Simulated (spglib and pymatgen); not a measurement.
**KNbF6 in P-4c2**

```cif
data_F12K2Nb2
_chemical_formula_sum 'K2 Nb2 F12'
_space_group_name_H-M_alt 'P-4c2'
_space_group_IT_number 116
_space_group_name_Hall 'P -4 -2c'
_cell_length_a 5.35313
_cell_length_b 5.35313
_cell_length_c 10.06038
_cell_angle_alpha 90.000
_cell_angle_beta 90.000
_cell_angle_gamma 90.000
loop_
_atom_site_label
_atom_site_type_symbol
_atom_site_symmetry_multiplicity
_atom_site_Wyckoff_symbol
_atom_site_fract_x
_atom_site_fract_y
_atom_site_fract_z
_atom_site_occupancy
K1 K 2 d 0.50000 0.50000 0.50000 1
Nb1 Nb 2 a 0.00000 0.00000 0.25000 1
F1 F 4 f 0.25765 0.25765 0.75000 1
F2 F 8 j 0.19168 0.17138 0.11416 1
```

Question: Do the factor-group analysis of the Γ-point phonons.

Answer: Point group -42m, 16 atoms in the primitive cell, 48 modes. Γ = 4A1 + 6A2 + 5B1 + 7B2 + 13E. Acoustic: B2 + E. IR active: 6B2 + 12E. Raman active: 4A1 + 5B1 + 6B2 + 12E. Silent: 6A2. (Labels as in phonopy's character tables, standard setting.)

The structure is the DFT-relaxed one (GGA, GGA+U or r2SCAN) of Materials Project entry mp-1188228. Worked out with spglib and pymatgen to 0.01 Å.
